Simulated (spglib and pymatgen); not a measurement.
```cif
data_Mn2Ni2O12Sm4
_chemical_formula_sum 'Sm4 Mn2 Ni2 O12'
_space_group_name_H-M_alt 'P21/c'
_space_group_IT_number 14
_space_group_name_Hall '-P 2ybc'
_cell_length_a 5.37050
_cell_length_b 5.63324
_cell_length_c 9.35047
_cell_angle_alpha 90.000
_cell_angle_beta 124.811
_cell_angle_gamma 90.000
loop_
_atom_site_label
_atom_site_type_symbol
_atom_site_symmetry_multiplicity
_atom_site_Wyckoff_symbol
_atom_site_fract_x
_atom_site_fract_y
_atom_site_fract_z
_atom_site_occupancy
Sm1 Sm 4 e 0.23269 0.93583 0.24911 1
Mn1 Mn 2 b 0.50000 0.50000 0.50000 1
Ni1 Ni 2 c 0.00000 0.00000 0.50000 1
O1 O 4 e 0.64454 0.02908 0.24109 1
O2 O 4 e 0.83913 0.19097 0.04799 1
O3 O 4 e 0.26003 0.21251 0.44781 1
```

**Question.** Compute the powder pattern for Mo Kα radiation (λ = 0.71073 Å).

**Answer.** Simulated powder pattern, Mo Kα, λ = 0.71073 Å (kinematic, ideal powder, no thermal factors, no anomalous dispersion; the 30 strongest lines at most, above 1 %, up to 2θ = 45°):

```
2θ (°)  I/Imax (%)       hkl
------  ----------  --------
10.49           28  (-1 1 1)
10.62           20     (002)
11.75           18     (110)
11.78           18  (-1 1 2)
14.50           38     (020)
14.93          100     (111)
14.98          100  (-1 1 3)
15.21           50  (-2 0 2)
15.45           26     (021)
18.01           12     (022)
18.55           11     (200)
18.63           11  (-2 0 4)
21.07           42  (-2 2 2)
21.34           32     (004)
21.63           15     (023)
21.73           13  (-2 2 1)
21.76           13  (-2 2 3)
23.74           20     (130)
23.76           18  (-1 3 2)
25.89           19     (024)
26.26           12     (202)
26.31           26  (-3 1 1)
26.36           14  (-2 0 6)
26.39           24  (-3 1 5)
28.21          9.9     (132)
28.25           11  (-1 3 4)
30.12           12     (222)
30.21           12  (-2 2 6)
33.97          9.8     (115)
34.03          9.8  (-1 1 7)
```

Structure: Materials Project mp-555010, relaxed with DFT. By spglib and pymatgen, symprec 0.01 Å.
